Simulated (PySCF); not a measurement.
Si(H)(OMe)(SiH3)2, CH10OSi3, SMILES CO[SiH]([SiH3])[SiH3], GFN2-xTB optimised geometry.

```
15

Si     0.05    -0.68     1.74
Si    -2.21    -1.13     1.73
Si     1.03     0.50     0.00
O      0.13     0.18     3.14
C      1.26     0.74     3.71
H      0.86    -1.91     1.94
H     -2.50    -1.93     0.53
H     -2.73    -1.90     2.87
H     -3.06     0.06     1.64
H      2.50     0.50     0.00
H      0.66     1.93     0.00
H      0.62    -0.03    -1.30
H      1.98    -0.03     4.01
H      1.76     1.42     3.01
H      0.96     1.30     4.60
```

Density from CAM-B3LYP/def2-TZVP in PySCF at that geometry.

Minimum of the electron density along straight lines between bonded atoms, close to the bond critical point (lines longer than 1.1 times the sum of covalent radii, or with two minima, are not listed):

| bond | length / Å | ρ at the minimum / e bohr⁻³ | ∇²ρ there / e bohr⁻⁵ | position (fraction from the first atom) |
|---|---|---|---|---|
| Si1–Si2 | 2.304 | 0.102 | -0.20 | 0.52 |
| Si1–Si3 | 2.324 | 0.099 | -0.19 | 0.48 |
| Si1–O4 | 1.638 | 0.139 | 0.86 | 0.41 |
| O4–C5 | 1.390 | 0.268 | -0.53 | 0.65 |
| Si1–H6 | 1.488 | 0.121 | 0.14 | 0.49 |
| Si2–H7 | 1.468 | 0.122 | 0.19 | 0.49 |
| Si2–H8 | 1.466 | 0.124 | 0.18 | 0.49 |
| Si2–H9 | 1.467 | 0.123 | 0.18 | 0.49 |
| Si3–H10 | 1.471 | 0.122 | 0.17 | 0.49 |
| Si3–H11 | 1.470 | 0.122 | 0.18 | 0.49 |
| Si3–H12 | 1.465 | 0.123 | 0.19 | 0.49 |
| C5–H13 | 1.093 | 0.285 | -1.01 | 0.65 |
| C5–H14 | 1.094 | 0.284 | -1.00 | 0.64 |
| C5–H15 | 1.091 | 0.287 | -1.03 | 0.65 |
